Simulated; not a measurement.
# Lattice dynamics of CsBaSi (built on the sites of a database entry of BaLiSi), part 2 of 3

Task: relax CsBaSi (built on the sites of a database entry of BaLiSi), then find its harmonic phonons.

DFT PBEsol, scalar-relativistic, plane waves, PAW.

So far: Set-up; Relaxation, k-mesh 9×9×8.

The structure was built from a prototype and need not be the compound's stable phase.

### Step 3. Relaxation, k-mesh 9×9×10

The relaxation is repeated from its end, on the mesh and smearing that suit the cell and gap now reached.

Input file input.yaml:

```yaml
crystal:
  lattice:
    - [5.7217663101, 0.0, 0.0]
    - [-2.8608831551, 4.9551949791, 0.0]
    - [0.0, 0.0, 3.7667418205]
  atoms:
    - { symbol: Ba, position: [0.6666666667, 0.3333333333, 0.0] }
    - { symbol: Cs, position: [0.0, 0.0, 0.5] }
    - { symbol: Si, position: [0.3333333333, 0.6666666667, 0.5] }
kpoints:
  mp_grid: { grid: [9, 9, 10] }
hamiltonian:
  xc: pbesol
scf:
  occupations: { method: gaussian, width: 0.1 }
output:
  forces: true
  stress: true
  eigenvalues: true
relax:
  adjacent_minimum: "off"
  f_tol: 0.005
  max_steps: 80
  cell: { stress_tol: 0.05 }
```

Command:

```
$ dft run input.yaml --threads 8 --pin off --max-ram 14336MiB --backend cpu --events-out ev --progress --plain --runs-dir out
```

Numbers of over 12 decimals in the logs are rounded to 6 here.

What it wrote:

```text
[...]
Crystal: 3 atoms, lattice volume = 106.796 Å³
Basis set: ecut = 420 eV, 2101 PW (Γ), exchange–correlation on 80×80×54 points (8 copies of the dense FFT grid, shifted against one another)
Bands: 16, of which v1, the nominal top of the filled ones, is band 12 counted from 1 (11 counted from 0)
Symmetry: 12 space group operations
[...]
k-points: 72 of 810 (time reversal used)
[...]
--- Relaxed structure (6 steps of the walk, 5 accepted, 1 SCFs on fresh bases) ---
[...]
cell:  # Å, volume = 105.4237 Å³
    - [5.806018, 2.9292689007352024e-11, 0.0]
    - [-2.903009, 5.028159, 0.0]
    - [0.0, 0.0, 3.611195]
  atoms:
    - { symbol: Ba, position: [0.666667, 0.333333, 0.0] }
    - { symbol: Cs, position: [0, 0, 0.500000] }
    - { symbol: Si, position: [0.333333, 0.666667, 0.500000] }
[key lines of the parts left out:]
SCF converged after 5 iterations
Free energy (F): -12068.960481 eV
Fermi energy:    8.284642 eV
P = ⅓ Tr σ = 0.0203 GPa (0.203 kbar)
```

The job ended after 15 s (8 threads of Arm Neoverse V2, shared host; peak memory 0.55 GiB; 1.8 min of CPU time).

The steps of the relaxation:

```csv
step,energy less that of the first step (eV),largest force component (eV/Å),pressure (GPa),volume (Å³)
1,0.0000,0.0000,0.12,106.80
2,-0.0032,0.0000,0.03,107.09
3,-0.0013,0.0000,-0.45,106.79
4,-0.0093,0.0000,-0.04,106.69
5,-0.0120,0.0000,-0.05,105.93
6,-0.0122,0.0000,0.02,105.42
7*,-0.0122,0.0000,0.02,105.42
```

Relaxation steps marked * repeat the geometry before them on a plane-wave basis chosen anew for their cell, so energy and pressure can jump there. Relaxation step 3 was tried and not accepted.

Forces are held to the 12 operations that the run works with; a distortion that breaks them can't arise in this run.

```csv
"conventional cell, symmetrised",before,after,change
a (Å),5.722,5.806,+1.5 %
b (Å),5.722,5.806,+1.5 %
c (Å),3.767,3.611,-4.1 %
volume (Å³/atom),35.60,35.14,-1.3 %
```

The relaxed structure:

```
Ba Cs Si
1.0
     5.80602    0.00000    0.00000
    -2.90301    5.02816    0.00000
     0.00000    0.00000    3.61119
Ba Cs Si
1 1 1
Direct
  0.66667 0.33333 0.00000
  0.00000 0.00000 0.50000
  0.33333 0.66667 0.50000
```

Numbers from this step:

* pressure: 0.02032 GPa
* volume per atom: 35.14 Å³

In this step the volume went from 35.60 to 35.14 Å³/atom.

### Step 4. Tight relaxation

Phonons need a cell at rest on their own settings, so the relaxation is repeated with tight tolerances on forces and stress, using the mesh and the filling of the phonon run that follows.

Input file input.yaml:

```yaml
crystal:
  lattice:
    - [5.8060184507, 0.0, 0.0]
    - [-2.9030092254, 5.0281594731, 0.0]
    - [0.0, 0.0, 3.6111947246]
  atoms:
    - { symbol: Ba, position: [0.6666666667, 0.3333333333, 0.0] }
    - { symbol: Cs, position: [0.0, 0.0, 0.5] }
    - { symbol: Si, position: [0.3333333333, 0.6666666667, 0.5] }
kpoints:
  mp_grid: { grid: [10, 10, 10] }
hamiltonian:
  xc: pbesol
scf:
  occupations: { method: methfessel_paxton, width: 0.15 }
output:
  forces: true
  stress: true
  eigenvalues: true
  write_density: true
  write_potential: true
  elf: true
  volumetric_format: npy
relax:
  adjacent_minimum: "off"
  f_tol: 0.001
  max_steps: 60
  cell: { stress_tol: 0.01 }
```

What it wrote:

```text
[...]
Crystal: 3 atoms, lattice volume = 105.424 Å³
Basis set: ecut = 420 eV, 2077 PW (Γ), exchange–correlation on 80×80×50 points (8 copies of the dense FFT grid, shifted against one another)
Bands: 16, of which v1, the nominal top of the filled ones, is band 12 counted from 1 (11 counted from 0)
Symmetry: 12 space group operations
[...]
--- Relaxed structure (4 steps of the walk, 4 accepted, 1 SCFs on fresh bases) ---
[...]
cell:  # Å, volume = 105.4153 Å³
    - [5.815023, 2.8912125160250206e-11, 0.0]
    - [-2.907511, 5.035957, 0.0]
    - [0.0, 0.0, 3.599733]
  atoms:
    - { symbol: Ba, position: [0.666667, 0.333333, 0.0] }
    - { symbol: Cs, position: [0, 0, 0.500000] }
    - { symbol: Si, position: [0.333333, 0.666667, 0.500000] }
[key lines of the parts left out:]
SCF converged after 6 iterations
Free energy (F): -12068.955013 eV
Fermi energy:    8.293729 eV
P = ⅓ Tr σ = 0.0012 GPa (0.012 kbar)
```

The job ended after 11 s (8 threads; peak memory 0.56 GiB).

The steps of the relaxation:

```csv
step,energy less that of the first step (eV),largest force component (eV/Å),pressure (GPa),volume (Å³)
1,0.0000,0.0000,0.04,105.42
2,-0.0001,0.0000,0.00,105.52
3,-0.0002,0.0000,-0.01,105.50
4,-0.0002,0.0000,0.00,105.42
5*,-0.0002,0.0000,0.00,105.42
```

Relaxation steps marked * repeat the geometry before them on a plane-wave basis chosen anew for their cell, so energy and pressure can jump there.

The run keeps the 12 symmetry operations that it works with, so distortions that break them were not tested.

```csv
"conventional cell, symmetrised",before,after,change
a (Å),5.806,5.815,+0.2 %
b (Å),5.806,5.815,+0.2 %
c (Å),3.611,3.600,-0.3 %
volume (Å³/atom),35.14,35.14,-0.0 %
```

The relaxed structure:

```xyz
3
Lattice="5.8150 0.0000 0.0000 -2.9075 5.0360 0.0000 0.0000 0.0000 3.5997" Properties=species:S:1:pos:R:3 pbc="T T T"
Ba    2.9075    1.6787    0.0000
Cs    0.0000    0.0000    1.7999
Si    0.0000    3.3573    1.7999
```

This step gave:

* pressure: 0.001169 GPa

Electrostatic potential energy in the ab plane at fractional z = 0.500, with atoms of Cs and Si within 0.2 Å of it. With pseudopotentials it is smooth inside the atoms' cores, unlike the true potential.

Values in eV, 15 rows by 16 columns, each cell a mean:
```
-15 -18 -11   4   9  10  11  10  11  11  10   8   1 -15 -18 -15
-18 -11   2   8   9   8   6   5   7   9   9   7  -1 -16 -19 -18
 -5   4   8   9   5  -5 -14 -11   1   7   9   7   1  -9 -14 -13
  7   9   9   3 -15 -36 -40 -30  -2   7   9   8   6   3   2   4
 10  10   6 -11 -37 -40 -40 -27   2   9  10   9   8   7   7   9
 11  10   2 -24 -40 -40 -34  -6   8  11  11  10   9   9   9  10
 11   9   1 -18 -31 -25  -5   7  11  11  10   9   8   9  10  11
 11   9   5   0  -2   3   8  11  11  10   9   8   8   8  10  11
 11  10   9   8   8  10  11  11  10   9   7   7   7   8  10  11
 10  10   9   9  10  10  10  10   9   7   6   6   7   8  10  10
  8   7   6   7   8   9   9   9   8   7   6   7   8   9   9   9
  0  -5  -5   1   5   8   9   8   8   7   7   8   8   8   8   5
-17 -19 -17  -8   3   7   9   9   9   9   9   9   9   7   3  -9
-16 -17 -19  -9   4   8  10  10  10  10  10  10   8   2 -11 -18
-14 -16 -18  -4   6  10  11  11  11  11  11   9   5  -8 -18 -15
```
Columns run along a (5.8 Å; values clipped at the 3rd and 97th percentile), rows up along b (5.8 Å). Atoms in or near the plane, at fractional coordinates: Cs at (0.00, 0.00), Si at (0.33, 0.67).

ELF in the ab plane at fractional z = 0.500, with atoms of Cs and Si within 0.2 Å of it. It is the smooth field of the valence electrons, not physical close to the nuclei.

Ten even steps from '_' (0.01) to '@' (0.90), each cell a mean:
```
..##%%==::++%%@@@@##--::**@@**__
%%%%==::==%%@@@@@@##--::**@@%%##
%%==::++%%@@@@@@@@##--::**@@@@@@
::::++%%%%**++##@@##--..==####**
::**@@%%****++##@@##--....::::..
**@@@@%%++++**@@@@##==..____..::
%%@@@@%%####@@@@@@**--..____::++
%%@@@@@@@@@@@@@@##==..____..--**
##############**--..______..--**
--::::::::----::..________..::--
..::::::......______________....
##%%%%##==..________________..==
@@@@@@@@**::__..........__::**@@
--==@@@@++....--====--..::**@@%%
__--@@%%--::==##%%##==..==%%%%::
```
Columns run along a (5.8 Å), rows up along b (5.8 Å). Atoms in or near the plane, at fractional coordinates: Cs at (0.00, 0.00), Si at (0.33, 0.67).

Valence density in the ab plane at fractional z = 0.500, with atoms of Cs and Si within 0.2 Å of it. It is the smooth field of the valence electrons, not physical close to the nuclei.

Ten even steps from '0' (0.1 e/Å³) to '9' (1.1 e/Å³), each cell a mean:
```
4962000110002783
9620012211013799
4101123321012577
1012221221001221
0012100221000000
0123102310000000
0123223100000000
0122221000000000
0011110000000000
0000000000000000
0111000000000000
3442100000000001
8985100000000025
6796100000000269
0694100000001594
```
Columns run along a (5.8 Å), rows up along b (5.8 Å). Atoms in or near the plane, at fractional coordinates: Cs at (0.00, 0.00), Si at (0.33, 0.67).

The forces vanish by symmetry and the pressure is 0.001 GPa, within the tolerances set. The cell now holds 35.14 Å³/atom.

### Step 5. Modes at Γ

The zone centre comes first: it holds the modes that light can see, as far as symmetry allows. No field response is asked, since the mesh shows no gap.

input.yaml, the sections that differ from step 4:

```yaml
crystal:
  lattice:
    - [5.8150227691, 0.0, 0.0]
    - [-2.9075113846, 5.0359574416, 0.0]
    - [0.0, 0.0, 3.5997333698]
  atoms:
    - { symbol: Ba, position: [0.6666666667, 0.3333333333, 0.0] }
    - { symbol: Cs, position: [0.0, 0.0, 0.5] }
    - { symbol: Si, position: [0.3333333333, 0.6666666667, 0.5] }
output:
  eigenvalues: true
phonons:
  method: dfpt
# kpoints, hamiltonian, scf: as in step 4
# relax: removed
```

What it wrote:

```text
zone centre: on kpoints.mp_grid the ground state, and the responses unless they are solved on pairs of k-points, stand on 186 of the mesh's 1000 k-points, reduced under 4 symmetry operations, with k and −k counted as one. Each operation leaves every solved displacement unchanged or reverses it
[...]
Crystal: 3 atoms, lattice volume = 105.415 Å³
Basis set: ecut = 420 eV, 2077 PW (Γ), exchange–correlation on 80×80×50 points (8 copies of the dense FFT grid, shifted against one another)
Bands: 16, of which v1, the nominal top of the filled ones, is band 12 counted from 1 (11 counted from 0)
Symmetry: 12 space group operations
k-points: 186 of 1000 (irreducible under 4 space group operations, time reversal used)
[...]
SCF iter   1: F=—  HF=-12068.969840 eV  |F-HF|=—  |Δ(HF+E_count)|=         —  Δρ=4.23e-3  dr2=7.02e-2  ethr=1.77e-3  ⟨swp⟩=8.8  Hψ=18455  notcnv=0
[...]
SCF iter   9: F=-12068.955013 eV  HF=-12068.955013 eV  |F-HF|=3.64e-12  |Δ(HF+E_count)|=  4.73e-11  S|Δr|=    0.00e0  Δρ=4.24e-8  dr2=4.15e-12  ethr=1.00e-12  ⟨swp⟩=5.1  Hψ=15942  notcnv=0
SCF 1 converged in 9 iterations: F = -12068.955013 eV  dr2 = 4.15e-12
[...]
DFPT response loops at Γ: preconditioner auto → Kerker (q_TF=auto, 2.117 Å⁻¹) (partly filled bands, converged f_vac=0.000); β = 1.00, the filter's whole step (`scf.mixing.beta` (0.50) is not read by the response loops under this deck's `scf.mixing.preconditioner`; to damp them name `kerker` or `kerker_dos`, under which they read `scf.mixing.beta`, and type it under 1.00, their step now; both keys bind the ground state too); Broyden in place of MSR1
SCF converged after 9 iterations
[...]
Free energy (F): -12068.955013 eV
[...]
Internal energy: -12068.958425 eV  (E = F + TS)
E sigma→0 (E₀):  -12068.955866 eV
Entropy (-TS):   0.003412 eV (1.137 meV/atom)
Fermi energy:    8.293729 eV
[...]
--- Band table (eV; the first three rows and the last of 186) ---
  k-point 0: bands = [... 8 lower, 1.2178, 7.0341, 7.0341, 7.8401, 8.9109, 11.2188, 11.2188, 11.3187]
  k-point 1: bands = [... 8 lower, 1.3237, 7.0355, 7.0355, 8.2150, 9.1950, 10.7860, 10.8910, 10.8910]
  k-point 2: bands = [... 8 lower, 1.6082, 7.0268, 7.0268, 8.5894, 9.5955, 10.1305, 10.1305, 10.8001]
  k-point 185: bands = [... 8 lower, 2.8673, 6.1913, 7.1260, 8.6185, 8.7761, 9.4595, 9.9144, 10.7749]
--- Phonons (Γ-DFPT): 6 representative perturbations + reference, on 186 of 1000 k-points (Σ response iterations 18) ---
  k mesh reduced under 4 symmetry operations, with k and −k counted as one. Each operation leaves every solved displacement unchanged or reverses it
  ASR residual: 1.310e-5 → 0.000e0 eV/Å²; symmetrization residual: 1.273e-6 eV/Å²
  ASR residual per site (eV/Å²): 8.34e-6 1.31e-5 9.82e-6
  Γ frequencies (cm⁻¹): -77.58 0.00 0.00 0.00 55.21 79.03 79.03 177.06 177.06
  non-analytic LO–TO correction: not included (Born effective charges unavailable; polar crystals: no LO–TO splitting at Γ)
```

Elapsed: 30 s, on 8 threads; peak memory 1.7 GiB; 3.6 min of CPU time.

The column dr2 measures how far the density is from self-consistency, as an energy; F and HF (Harris–Foulkes) agree once it is small.

Numbers from this step:

```
sum-rule residual before enforcement                    : 1.31e-5 eV/Å²
point group                                             : -6m2
highest optical mode at the zone centre (no LO-TO term) : 177.1 cm⁻¹
lowest optical zone-centre mode                         : -77.58 cm⁻¹
```

Patterns of degenerate modes are one choice out of their space. The modes at Γ (shares of kinetic energy by element, %) (negative means imaginary):

```csv
mode,frequency (cm⁻¹),symmetry,Ba %,Cs %,Si %
1,-77.6,A2'',8,38,54
2,0.0,acoustic,46,45,9
3,0.0,acoustic,46,45,9
4,0.0,acoustic,46,45,9
5,55.2,A2'',46,17,36
6,79.0,E',54,40,6
7,79.0,E',54,40,6
8,177.1,E',0,16,84
9,177.1,E',0,16,84
```

Displacements in mode 1 (-77.6 cm⁻¹), the largest set to 1:
```
Ba1  0.00  0.00  0.17
Cs2  0.00  0.00 -0.39
Si3  0.00  0.00  1.00
```

Displacements in mode 5 (55.2 cm⁻¹), the largest set to 1:
```
Ba1  0.00  0.00  0.51
Cs2  0.00  0.00 -0.32
Si3  0.00  0.00 -1.00
```

Before it was imposed, the acoustic sum rule was missed by 1.3e-5 eV/Å². Small misses are needed for a sound result but don't prove that mesh and cutoff are converged. The lowest optical mode is imaginary, 77.6i cm⁻¹, so the energy falls along it.

(Part 2 of 3 ends here.)

[Logs are printed without paths, hosts, clocks, repeated set-up lines and the standing remarks that a program may print on its own settings, such as how far it seeks lower states.]

[Hosts, paths, dates, database ids (printed as entryN), source tags and the programs' standing remarks are cut or masked in the printed files.]
